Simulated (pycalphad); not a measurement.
An equivalent pycalphad script:

```python
from pycalphad import Database, equilibrium, calculate, variables as v
import numpy as np
db = Database('COST507.tdb')
comps = ['AL', 'CU', 'ZN', 'VA']
phases = ['ALCU_DELTA', 'ALCU_EPSILON', 'ALCU_ETA', 'ALCU_PRIME', 'ALCU_THETA', 'ALCU_ZETA', 'BCC_B2', 'CUZN_GAMMA', 'FCC_A1', 'GAMMA_D83', 'GAMMA_H', 'HCP_A3', 'HCP_ZN', 'LIQUID']
eq = equilibrium(db, comps, phases, {v.X('CU'): 0.0146, v.X('ZN'): 0.0078, v.T: np.arange(1100, 349, -20), v.P: 101325, v.N: 1}, output=['HM', 'SM'])
```

Computed with pycalphad from the COST 507 light-alloy database (1999), at 1 atm. These are 1990s assessments: newer ones move some temperatures and phases. The system is extrapolated from its subsystems; higher-order compounds may be missing. Phase fractions are per mole of atoms. Diffusion is slow at the low end, where real alloys seldom reach equilibrium.

Results at three of the temperatures:

```
T = 1060.00 K, P = 101325 Pa, N = 1 mol of atoms
G = -48833 J/mol, H = 32431 J/mol, S = 76.66 J/(mol K)  (SER reference)
chemical potentials (J/mol): Al -47349, Cu -120995, Zn -99749
phase             fraction      x(Al)      x(Cu)      x(Zn)
LIQUID              1.0000     0.9776     0.0146     0.0078
```

```
T = 940.00 K, P = 101325 Pa, N = 1 mol of atoms
G = -39857 J/mol, H = 28644 J/mol, S = 72.87 J/(mol K)  (SER reference)
chemical potentials (J/mol): Al -38493, Cu -107498, Zn -84176
phase             fraction      x(Al)      x(Cu)      x(Zn)
LIQUID              1.0000     0.9776     0.0146     0.0078
```

```
T = 840.00 K, P = 101325 Pa, N = 1 mol of atoms
G = -33522 J/mol, H = 14950 J/mol, S = 57.70 J/(mol K)  (SER reference)
chemical potentials (J/mol): Al -32547, Cu -81379, Zn -66106
phase             fraction      x(Al)      x(Cu)      x(Zn)
FCC_A1              1.0000     0.9776     0.0146     0.0078
```

Changes of the phase set, refined by bisection:

```tsv
T (°C)	phases above	phases below
648.4	liquid	fcc + liquid
574.3	fcc + liquid	fcc
484.9	fcc	ALCU_THETA + fcc
```

Database names, with the compositions (at.%) that they take in these runs: ALCU_THETA: Al 67 Cu 32. FCC_A1 is fcc.
